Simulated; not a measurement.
Relaxation path of C2Ti2 (start arrangement: zigzag chain, atoms in the order Ti-C-Ti-C). Method: PBE0-D3(BJ)/def2-TZVP, restricted.

```xyz
4

Ti    -0.5788     0.0000    -3.0212
C      0.5788     0.0000    -1.0071
Ti    -0.5788     0.0000     1.0071
C      0.5788     0.0000     3.0212
```
Charge 0, spin multiplicity 1.

Energy above the end point at the optimiser's evaluations (trial steps that it rejected included):

```json
[
 {"evaluation": "1", "kcal/mol": "246.23"},
 {"evaluation": "2", "kcal/mol": "185.54"},
 {"evaluation": "3", "kcal/mol": "132.58"},
 {"evaluation": "4", "kcal/mol": "126.98"},
 {"evaluation": "5", "kcal/mol": "109.01"},
 {"evaluation": "6", "kcal/mol": "106.92"},
 {"evaluation": "7", "kcal/mol": "105.18"},
 {"evaluation": "8", "kcal/mol": "104.15"},
 {"evaluation": "9", "kcal/mol": "100.98"},
 {"evaluation": "10", "kcal/mol": "98.20"},
 {"evaluation": "11", "kcal/mol": "94.06"},
 {"evaluation": "12", "kcal/mol": "89.60"},
 {"evaluation": "13", "kcal/mol": "83.84"},
 {"evaluation": "14", "kcal/mol": "74.56"},
 {"evaluation": "15", "kcal/mol": "60.88"},
 {"evaluation": "16", "kcal/mol": "41.63"},
 {"evaluation": "17", "kcal/mol": "19.03"},
 {"evaluation": "18", "kcal/mol": "4.52"},
 {"evaluation": "19", "kcal/mol": "0.95"},
 {"evaluation": "20", "kcal/mol": "0.01"},
 {"evaluation": "21", "kcal/mol": "0.00"}
]
```

Distances along the way (Å):

```csv
evaluation,Ti1–Ti3,Ti1–C4
1,4.03,6.15
5,3.43,5.07
9,3.41,4.94
13,2.95,3.67
17,2.69,2.24
21,2.60,1.82
```

Outcome: the atoms rearrange to a network that is planar, 5 bonds (2 C with 2 neighbours, 2 Ti with 3 neighbours); minimum (D2h). The multiplicity was held at 1; other spin states were not compared, and one may lie lower. Another start of this set ends 2.14 kcal/mol lower at this level (planar, 5 bonds (1 C with 2 neighbours, 1 C with 3 neighbours, 1 Ti with 2 neighbours, 1 Ti with 3 neighbours); Cs).
